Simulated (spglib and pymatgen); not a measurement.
Na₃HfF₇ in Cm

```cif
data_F14Hf2Na6
_chemical_formula_sum 'Na6 Hf2 F14'
_space_group_name_H-M_alt 'Cm'
_space_group_IT_number 8
_space_group_name_Hall 'C -2y'
_cell_length_a 7.55287
_cell_length_b 7.60512
_cell_length_c 6.18221
_cell_angle_alpha 90.000
_cell_angle_beta 124.266
_cell_angle_gamma 90.000
loop_
_atom_site_label
_atom_site_type_symbol
_atom_site_symmetry_multiplicity
_atom_site_Wyckoff_symbol
_atom_site_fract_x
_atom_site_fract_y
_atom_site_fract_z
_atom_site_occupancy
Na1 Na 4 b 0.49380 0.26830 0.49100 1
Na2 Na 2 a 0.01400 0.50000 0.04500 1
Hf1 Hf 2 a 0.04740 0.00000 0.02780 1
F1 F 2 a 0.34880 0.50000 0.15350 1
F2 F 4 b 0.12590 0.23050 0.23280 1
F3 F 4 b 0.34680 0.32230 0.75110 1
F4 F 2 a 0.37730 0.00000 0.28760 1
F5 F 2 a 0.15460 0.00000 0.78630 1
```

Task: Do the factor-group analysis of the Γ-point phonons.

Result: Point group m, 11 atoms in the primitive cell, 33 modes. Γ = 19A' + 14A''. Acoustic: 2A' + A''. IR active: 17A' + 13A''. Raman active: 17A' + 13A''. Silent: none. (Labels as in phonopy's character tables, standard setting.)

Coordinates from mp-34579 of the Materials Project (computed, not measured). By spglib and pymatgen, symprec 0.01 Å.
